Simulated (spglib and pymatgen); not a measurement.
```
CELL_PARAMETERS angstrom
      7.05934     0.00000     0.00000
     -3.52967     6.11357     0.00000
      0.00000     0.00000     5.63543
ATOMIC_POSITIONS crystal
  Ce 0.33333 0.66667 0.75000
  Ce 0.66667 0.33333 0.25000
  Lu 0.16593 0.33187 0.25000
  Lu 0.83407 0.66813 0.75000
  Lu 0.83407 0.16593 0.75000
  Lu 0.16593 0.83407 0.25000
  Lu 0.66813 0.83407 0.25000
  Lu 0.33187 0.16593 0.75000
```

**Question.** Write the same structure as an XYZ file.

**Answer.** 
```xyz
8
Lattice="7.0593 0.0000 0.0000 -3.5297 6.1136 0.0000 0.0000 0.0000 5.6354" Properties=species:S:1:pos:R:3 pbc="T T T"
Ce     0.0000     4.0757     4.2266
Ce     3.5297     2.0379     1.4089
Lu     0.0000     2.0289     1.4089
Lu     3.5297     4.0847     4.2266
Lu     5.3023     1.0145     4.2266
Lu    -1.7726     5.0991     1.4089
Lu     1.7726     5.0991     1.4089
Lu     1.7571     1.0145     4.2266
```

Coordinates from mp-1006323 of the Materials Project (computed, not measured). Analysis: spglib and pymatgen, 0.01 Å.
